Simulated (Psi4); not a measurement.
Psi4 input (wB97X-D/6-311+G**):

```
memory 1500 MB

molecule {
0 2
C     2.54103258    0.05132210   -0.59560414
C     1.14791260    0.49353876   -0.85124403
C     0.08739898   -0.19980636    0.02071572
C     0.28301284    0.15051295    1.49606608
C    -1.32139996    0.14446140   -0.47608797
C    -2.44716170   -0.60875689    0.22786842
H     3.38311664    0.69923804   -0.79448809
H     2.74971677   -0.97736411   -0.33030100
H     1.06782513    1.57963472   -0.72370126
H     0.89128803    0.30998714   -1.90814341
H     0.22630662   -1.28266885   -0.09503282
H     1.30398554   -0.06355161    1.81538013
H    -0.39346564   -0.41083081    2.14093727
H     0.09940686    1.21616258    1.66292794
H    -1.37097887   -0.06416655   -1.54931427
H    -1.47927914    1.22369596   -0.36851189
H    -2.29681252   -1.68933742    0.16045827
H    -2.51269251   -0.34865773    1.28519622
H    -3.41318877   -0.37977299   -0.22569165
symmetry c1
no_reorient
no_com
}

set {
  basis 6-311+G**
  reference uks
  scf_type df
  df_basis_scf def2-universal-jkfit
  dft_radial_points 99
  dft_spherical_points 590
  e_convergence 1e-8
  d_convergence 1e-7
  maxiter 150
}

e = energy('wb97x-d')
print_out(f'\nFINAL {e:.10f} DIPOLE {variable("CURRENT DIPOLE")[0]:.6f} {variable("CURRENT DIPOLE")[1]:.6f} {variable("CURRENT DIPOLE")[2]:.6f}\n')
```

From the output:

```
              A
    DOCC [    24 ]
    SOCC [     1 ]
    NA   [    25 ]
    NB   [    24 ]

  @DF-UKS Final Energy:  -236.40231709744077

   => Energetics <=

    Nuclear Repulsion Energy =            247.3796518587617754
    One-Electron Energy =                -806.3587337642588864
    Two-Electron Energy =                 347.9223338581247162
    DFT Exchange-Correlation Energy =     -25.3340198560204257
    Empirical Dispersion Energy =          -0.0115491940479642
    VV10 Nonlocal Energy =                  0.0000000000000000
    Total Energy =                       -236.4023170974407719

  UHF NO Occupations:
  HONO-2 :   23  A 1.9996273
  HONO-1 :   24  A 1.9987930
  HONO-0 :   25  A 1.0000000
  LUNO+0 :   26  A 0.0012070
  LUNO+1 :   27  A 0.0003727
  LUNO+2 :   28  A 0.0003233
  LUNO+3 :   29  A 0.0002808

Computation Completed

Properties will be evaluated at   0.000000,   0.000000,   0.000000 [a0]

Properties computed using the SCF density matrix

 Multipole Moments:

 ------------------------------------------------------------------------------------
     Multipole            Electronic (a.u.)      Nuclear  (a.u.)        Total (a.u.)
 ------------------------------------------------------------------------------------

 L = 1.  Multiply by 2.5417464519 to convert [e a0] to [Debye]
 Dipole X            :         -0.1098396            0.0000003           -0.1098393
 Dipole Y            :          0.0001302            0.0000002            0.0001304
 Dipole Z            :         -0.0697095           -0.0000002           -0.0697096
 Magnitude           :                                                    0.1300927

 ------------------------------------------------------------------------------------

FINAL -236.4023170974 DIPOLE -0.109839 0.000130 -0.069710

*** Psi4 exiting successfully. Buy a developer a beer!
```

The geometry given is a B3LYP-D3(BJ)/def2-TZVP minimum.
